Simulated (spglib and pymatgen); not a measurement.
Space group R-3m, hexagonal axes (No. 166); a = b = 4.567 Å, c = 33.311 Å, α = β = 90.00°, γ = 120.00°

```json
[
 {"atom": "La", "site": "6c", "symmetry": "3m", "x": "0.0000", "y": "0.0000", "z": "0.1139"},
 {"atom": "Te", "site": "3b", "symmetry": "-3m", "x": "0.0000", "y": "0.0000", "z": "0.5000"},
 {"atom": "I", "site": "6c", "symmetry": "3m", "x": "0.0000", "y": "0.0000", "z": "0.2802"}
]
```

Q: Expand the sites to the full conventional cell.

A: 15 atoms, in fractional coordinates:

| atom | x | y | z |
|---|---|---|---|
| La | 0.0000 | 0.0000 | 0.1139 |
| La | 0.0000 | 0.0000 | 0.8861 |
| La | 0.3333 | 0.6667 | 0.5528 |
| La | 0.3333 | 0.6667 | 0.7806 |
| La | 0.6667 | 0.3333 | 0.2194 |
| La | 0.6667 | 0.3333 | 0.4472 |
| Te | 0.0000 | 0.0000 | 0.5000 |
| Te | 0.3333 | 0.6667 | 0.1667 |
| Te | 0.6667 | 0.3333 | 0.8333 |
| I | 0.0000 | 0.0000 | 0.2802 |
| I | 0.0000 | 0.0000 | 0.7198 |
| I | 0.3333 | 0.6667 | 0.3865 |
| I | 0.3333 | 0.6667 | 0.9469 |
| I | 0.6667 | 0.3333 | 0.0531 |
| I | 0.6667 | 0.3333 | 0.6135 |

The structure is the DFT-relaxed one (GGA, GGA+U or r2SCAN) of Materials Project entry mp-543029. By spglib and pymatgen, symprec 0.01 Å.
